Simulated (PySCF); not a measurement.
Gas-phase reaction: SnH4 + C4H8 (cis-2-butene) ⇌ Sn(CH3)4

Method: PySCF energies plus ideal-gas RRHO corrections (1 bar). † marks an energy on the PBE0/def2-TZVP geometry and frequencies. MP2 freezes the core. All species are closed-shell singlets. Sn: scalar-relativistic def2 core potential, no spin-orbit coupling. MP2 isn't extrapolated to the basis-set limit.

```csv
level,"ΔH°(298 K), kJ"
HF/def2-TZVP†,-111
M06-2X/def2-TZVP†,-180
MP2/def2-TZVPP†,(withheld)
PBE/def2-TZVP†,(withheld)
PBE0/def2-SVP†,-130
LDA/def2-TZVP†,-152
ωB97M-V/def2-TZVP†,(withheld)
ωB97X-V/def2-TZVP†,(withheld)
```

What belongs in the gaps?


- MP2/def2-TZVPP†, ΔH°(298 K), kJ: -195
- PBE/def2-TZVP†, ΔH°(298 K), kJ: -147
- ωB97M-V/def2-TZVP†, ΔH°(298 K), kJ: -158
- ωB97X-V/def2-TZVP†, ΔH°(298 K), kJ: -160
